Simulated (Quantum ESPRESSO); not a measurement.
BaSrI$_{4}$, space group P4/mmm (No. 123):

```
CELL_PARAMETERS angstrom
      5.80709     0.00000     0.00000
      0.00000     5.80709     0.00000
      0.00000     0.00000     8.25103
ATOMIC_POSITIONS crystal
  Ba 0.50000 0.50000 0.00000
  Sr 0.00000 0.00000 0.50000
  I  0.00000 0.50000 0.25794
  I  0.00000 0.50000 0.74206
  I  0.50000 0.00000 0.25794
  I  0.50000 0.00000 0.74206
```
Geometry: a computed entry of the Materials Project; it was not checked against measured cells. It is BaSrI4 in P4/mmm; whether this form has been observed was not checked. Stability against distortions was not tested.

| site | Wyckoff letter | site symmetry |
|---|---|---|
| Ba | c | 4/mmm |
| Sr | b | 4/mmm |
| I | i | 2mm |

Cores are frozen. Ba, Sr, I had no test against all-electron runs. Spin–orbit coupling is left out, a limit on Ba, I.

Question: Where does symmetry force the field gradient to vanish or to be axial, and what does PBE PAW (JTH datasets; density from pw.x of a modified build of Quantum ESPRESSO, gradients reconstructed from it by a script) give?

Answer: 
```csv
site,by symmetry,Vzz (a.u.),η_Q
Ba,"axial, η = 0 (an axis of order 3 or more)",-0.084,0.00
Sr,"axial, η = 0 (an axis of order 3 or more)",0.030,0.00
I,η is free,-0.331,0.89
```
